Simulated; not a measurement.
# What SiPb2 (model cell, started as cuprite) distorts into, part 3 of 3

Aim: this structure of SiPb2 (model cell, started as cuprite) is to be tested for unstable modes, and one is followed downhill.

DFT PBE, scalar-relativistic, plane waves, PAW.

So far. Step 5 (Energy along the mode, all amplitudes (two of the runs …): The lowest of the steps tried is the last one, at 0.6 Å, 80.5 meV/atom below the parent; the bottom of the well need not coincide with a step. Step 7 (The new phase in its own primitive cell): The largest force component left is 0.42 meV/Å and the pressure is 0.001 GPa, within the tolerances set. The cell now holds 30.07 Å³/atom. The relaxed cell has a = 7.141, c = 12.256 Å (conventional setting).

The structure was built from a prototype and need not be the compound's stable phase.

### 8. Modes of the new phase

A relaxed structure may still be a saddle point, so its zone-centre modes are computed. No field response is asked, since the mesh shows no gap.

Contents of input.yaml:

```yaml
crystal:
  lattice:
    - [3.5702795995, 2.0613018878, 4.0853987691]
    - [-3.5702795995, 2.0613018878, 4.0853987691]
    - [0.0, -4.1226037757, 4.0853987691]
  atoms:
    - { symbol: Si, position: [0.2040236372, 0.2040236372, 0.2040236372] }
    - { symbol: Si, position: [0.5292626252, 0.5292626252, 0.5292626252] }
    - { symbol: Pb, position: [0.2026225032, 0.7022253567, 0.2026225032] }
    - { symbol: Pb, position: [0.7566574823, 0.7566574823, 0.7566574823] }
    - { symbol: Pb, position: [0.7022253567, 0.2026225032, 0.2026225032] }
    - { symbol: Pb, position: [0.2026225032, 0.2026225032, 0.7022253567] }
kpoints:
  mp_grid: { grid: [6, 6, 6] }
hamiltonian:
  xc: pbe
scf:
  occupations: { method: methfessel_paxton, width: 0.2 }
output:
  eigenvalues: true
phonons:
  method: dfpt
```

Command:

```bash
> dft run input.yaml --threads 8 --pin off --max-ram 14336MiB --backend cpu --events-out ev --progress --plain --runs-dir out
```

Numbers of over 12 decimals in the logs are rounded to 6 here.

The log of the run:

```text
[...]
Crystal: 6 atoms, lattice volume = 180.397 Å³
Basis set: ecut = 420 eV, 3517 PW (Γ), exchange–correlation on 80×80×80 points (8 copies of the dense FFT grid, shifted against one another)
Bands: 39, of which v1, the nominal top of the filled ones, is band 32 counted from 1 (31 counted from 0)
Symmetry: 6 space group operations
k-points: 112 of 216 (irreducible under 1 space group operation, time reversal used)
[...]
SCF iter   1: F=—  HF=-48894.487381 eV  |F-HF|=—  |Δ(HF+E_count)|=         —  Δρ=1.68e-3  dr2=1.10e-2  ethr=1.77e-3  ⟨swp⟩=8.5  Hψ=21410  notcnv=0
[...]
SCF iter  10: F=-48894.486949 eV  HF=-48894.486949 eV  |F-HF|=1.46e-11  |Δ(HF+E_count)|=  2.18e-11  S|Δr|=    0.00e0  Δρ=5.61e-8  dr2=9.72e-12  ethr=1.00e-12  ⟨swp⟩=10.4  Hψ=25928  notcnv=0
SCF 1 converged in 10 iterations: F = -48894.486949 eV  dr2 = 9.72e-12
[...]
DFPT response loops at Γ: preconditioner auto → Kerker (q_TF=auto, 2.296 Å⁻¹) (partly filled bands, converged f_vac=0.000); β = 1.00, the filter's whole step (`scf.mixing.beta` (0.50) is not read by the response loops under this deck's `scf.mixing.preconditioner`; to damp them name `kerker` or `kerker_dos`, under which they read `scf.mixing.beta`, and type it under 1.00, their step now; both keys bind the ground state too); Broyden in place of MSR1
SCF converged after 10 iterations
[...]
Free energy (F): -48894.486949 eV
[...]
Internal energy: -48894.494447 eV  (E = F + TS)
E sigma→0 (E₀):  -48894.488823 eV
Entropy (-TS):   0.007498 eV (1.250 meV/atom)
Fermi energy:    8.227474 eV
[...]
--- Band table (eV; the first three rows and the last of 112) ---
  k-point 0: bands = [... 28 lower, 4.8006, 6.9930, 6.9930, 7.0084, 8.4550, 8.4550, 8.9975, 10.1675, ... 3 higher]
  k-point 1: bands = [... 28 lower, 5.5220, 6.7829, 6.8008, 7.2564, 8.3623, 8.4521, 9.2340, 10.3366, ... 3 higher]
  k-point 2: bands = [... 28 lower, 6.4461, 6.6307, 7.0069, 7.2888, 7.9751, 8.8482, 9.8803, 10.5703, ... 3 higher]
  k-point 111: bands = [... 28 lower, 6.9390, 8.3824, 8.7802, 8.7802, 9.4969, 9.4969, 10.7905, 10.7905, ... 3 higher]
--- Phonons (Γ-DFPT): 8 representative perturbations + reference, on 112 of 216 k-points (Σ response iterations 28) ---
  k mesh reduced under 1 symmetry operation, with k and −k counted as one. Each operation leaves every solved perturbation unchanged. A smaller set is not used because it would not reduce the number of displacements times k-points to solve
  ASR residual: 3.502e-5 → 0.000e0 eV/Å²; symmetrization residual: 1.292e-5 eV/Å²
  ASR residual per site (eV/Å²): 3.50e-5 1.57e-5 1.96e-5 2.73e-5 1.96e-5 2.52e-5
[...]
non-analytic LO–TO correction: not included (Born effective charges unavailable; polar crystals: no LO–TO splitting at Γ)
```

Run time: 3.2 min. Hardware: 8 threads of Arm Neoverse N1, shared host; peak memory 2.9 GiB.

Numbers from this step:

| Property | Result |
| --- | --- |
| sum-rule residual before enforcement | 3.50e-5 eV/Å² |
| point group | 3m |
| highest optical mode at the zone centre (no LO-TO term) | 263.6 cm⁻¹ |
| lowest optical zone-centre mode | -36.84 cm⁻¹ |

Patterns of degenerate modes are one choice out of their space. The modes at Γ (shares of kinetic energy by element, %) (negative means imaginary):

| mode | frequency (cm⁻¹) | symmetry | Si % | Pb % |
| --- | --- | --- | --- | --- |
| 1 | -36.8 | E | 22 | 78 |
| 2 | -36.8 | E | 22 | 78 |
| 3 | -24.0 | A2 | 0 | 100 |
| 4 | 0.0 | acoustic | 6 | 94 |
| 5 | 0.0 | acoustic | 6 | 94 |
| 6 | 0.0 | acoustic | 6 | 94 |
| 7 | 22.6 | E | 8 | 92 |
| 8 | 22.6 | E | 8 | 92 |
| 9 | 38.5 | E | 7 | 93 |
| 10 | 38.5 | E | 7 | 93 |
| 11 | 49.6 | A1 | 6 | 94 |
| 12 | 73.7 | A1 | 3 | 97 |
| 13 | 140.4 | E | 81 | 19 |
| 14 | 140.4 | E | 81 | 19 |
| 15 | 161.3 | E | 76 | 24 |
| 16 | 161.3 | E | 76 | 24 |
| 17 | 239.2 | A1 | 90 | 10 |
| 18 | 263.6 | A1 | 95 | 5 |

Displacements in mode 2 (-36.8 cm⁻¹), the largest set to 1:
```
Si1  0.73  1.00  0.00
Si2 -0.36 -0.50  0.00
Pb3 -0.07 -0.15 -0.08
Pb4  0.00  0.00  0.00
Pb5  0.12 -0.01  0.70
Pb6 -0.10  0.09 -0.62
```

Displacements in mode 12 (73.7 cm⁻¹), the largest set to 1:
```
Si1  0.00  0.00 -0.83
Si2  0.00  0.00  0.28
Pb3  0.87 -0.50  0.31
Pb4  0.00  0.00 -0.86
Pb5 -0.87 -0.50  0.31
Pb6  0.00  1.00  0.31
```

Before it was imposed, the acoustic sum rule was missed by 3.5e-5 eV/Å². Small misses are needed for a sound result but don't prove that mesh and cutoff are converged. The lowest optical mode is imaginary, 36.8i cm⁻¹, so the energy falls along it.

### 9. Summary of results

| Quantity | Value |
| --- | --- |
| unstable mode of the parent | q = (0, 0, 0), 58i cm⁻¹ |
| depth at the lowest point sampled | 80.5 meV/atom |
| largest atomic shift at that point | 0.6 Å |
| space group reached (within 0.01 Å) | R3m |
| energy gained over the parent (first relaxation, on the mesh of the frozen mode) | 356 meV/atom |
| volume per atom, phase reached | 30.1 Å³ |
| lowest optical zone-centre mode, phase reached | -36.8 cm⁻¹ |
| highest optical mode at the zone centre (no LO-TO term), phase reached | 264 cm⁻¹ |

**Reading.** Along this mode the structure falls into R3m, 356 meV/atom below the parent. At the parent's cell the well is 80.55 meV/atom deep on the steps tried, with its lowest point at a shift of 0.6 Å. That is the last step tried, so the steps alone don't bracket the bottom of the well. Relaxing atoms and cell changes the gain by +275.61 meV/atom against the lowest step (energies at zero smearing). Most of the total comes from this relaxation. The new phase still has an imaginary mode at the zone centre of its cell, so it is a saddle point on the way to a lower structure. Of the 6 patterns followed to their end from this parent, this one ends 83.6 meV/atom above the lowest, I4_1/amd. Each path keeps the symmetry of its pattern, so a lower phase may lie along a pattern not tried. With no gap, or one that is small against the smearing, the frequencies hang on the k mesh and the smearing, most of all near Kohn anomalies. Spin-orbit coupling is left out, which can matter for the heavy elements here. A phonon run warned that its eigensolver left some bands unconverged in a pass. The starting cell was built on a prototype and not taken from a measurement, so the phase need not exist.

[Logs are printed without paths, hosts, clocks, repeated set-up lines and the standing remarks that a program may print on its own settings, such as how far it seeks lower states.]

[Hosts, paths, dates, database ids (printed as entryN), source tags and the programs' standing remarks are cut or masked in the printed files.]
